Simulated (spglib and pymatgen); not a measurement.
## Rb: a form to analyse

Space group I4₁/amd, origin choice 1 (No. 141); a = b = 4.7580 Å, c = 16.9773 Å, α = β = γ = 90.00°

| atom | site | symmetry | x | y | z |
|---|---|---|---|---|---|
| Rb | 4b | -4m2 | 0.0000 | 0.0000 | 0.5000 |

Task: Compute the powder pattern for neutron radiation (λ = 1.5401 Å).

Result: Simulated powder pattern, neutron, λ = 1.5401 Å (kinematic, ideal powder, no thermal factors, coherent scattering alone; the 30 strongest lines at most, above 1 %, up to 2θ = 90°):

| 2θ (°) | I/Imax (%) | hkl |
|---|---|---|
| 19.35 | 100 | (101) |
| 20.91 | 43 | (004) |
| 24.41 | 64 | (103) |
| 28.51 | 95 | (112) |
| 32.36 | 37 | (105) |
| 37.77 | 28 | (200) |
| 41.66 | 47 | (116) |
| 41.76 | 23 | (107) |
| 42.78 | 45 | (211) |
| 43.56 | 44 | (204) |
| 45.49 | 40 | (213) |
| 50.57 | 34 | (215) |
| 57.56 | 27 | (217) |
| 58.19 | 27 | (208) |
| 59.00 | 26 | (224) |
| 61.07 | 25 | (1 1 10) |
| 62.63 | 48 | (312) |
| 66.12 | 22 | (219) |
| 70.85 | 41 | (316) |
| 71.48 | 20 | (228) |
| 71.65 | 20 | (321) |
| 73.62 | 19 | (323) |
| 76.10 | 19 | (2 1 11) |
| 77.52 | 18 | (325) |
| 78.58 | 18 | (2 0 12) |
| 83.26 | 17 | (327) |
| 83.96 | 17 | (411) |
| 84.49 | 17 | (404) |
| 84.91 | 17 | (1 1 14) |
| 86.29 | 33 | (3 1 10) |

Structure: Materials Project mp-639736, relaxed with DFT. Worked out with spglib and pymatgen to 0.01 Å.
